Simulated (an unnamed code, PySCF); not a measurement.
Gas-phase reaction in SMILES: CCCC=O → CC(C)C=O
Each molecule is optimised on its own at B3LYP-D3(BJ)/def2-TZVP (unnamed code), one conformer each, not searched for the lowest. Frequencies are from the unnamed code or PySCF.

Wanted: isomerisation energy (enthalpy at 298 K, with B3LYP-D3(BJ) rigid-rotor harmonic-oscillator terms), in kJ/mol. Valence correlation only, unless marked. No spin-orbit coupling. No relativistic terms. Basis-set limits of correlation are two-point, X^-3; Hartree-Fock from the larger set. The bracket is a focal-point correction in the basis named.

```
level                                                     program  isomerisation energy (kJ/mol)
-------------------------------------------------  --------------  -----------------------------
HF-D3(BJ)/def2-TZVPD                                PySCF + dftd3                           -4.8
BLYP-D4/def2-TZVPD                                unnamed + dftd4                           -4.1
PBE0-D3(BJ)/def2-TZVP                             unnamed + dftd3                            [?]
BHLYP/def2-TZVPD                                          unnamed                            [?]
TPSSh/def2-TZVPD                                            PySCF                            [?]
r2SCAN0/def2-TZVPD                                        unnamed                            [?]
M06-2X/def2-TZVPD                                           PySCF                           -4.4
wB97X-V/def2-TZVPD                                        unnamed                           -3.9
B2GP-PLYP-D3(BJ)/def2-TZVPD                       unnamed + dftd3                           -4.7
B2PLYP-D4/def2-TZVPD                              unnamed + dftd4                           -4.4
RPA@PBE/cc-pVTZ                                           unnamed                           -4.8
SCS-MP2/cc-pVTZ                                           unnamed                           -5.1
CCSD/aug-cc-pVDZ                                          unnamed                           -5.2
CCSD/cc-pVTZ                                              unnamed                           -4.1
RI-MP2/CBS(cc-pVTZ,cc-pVQZ)+[CCSD(T)-MP2]/cc-pVTZ         unnamed                           -5.2
```

### Question
Some entries are withheld; supply them.

### Answer

- PBE0-D3(BJ)/def2-TZVP, isomerisation energy (kJ/mol): -3.3
- BHLYP/def2-TZVPD, isomerisation energy (kJ/mol): -1.6
- TPSSh/def2-TZVPD, isomerisation energy (kJ/mol): -1.7
- r2SCAN0/def2-TZVPD, isomerisation energy (kJ/mol): -3.5
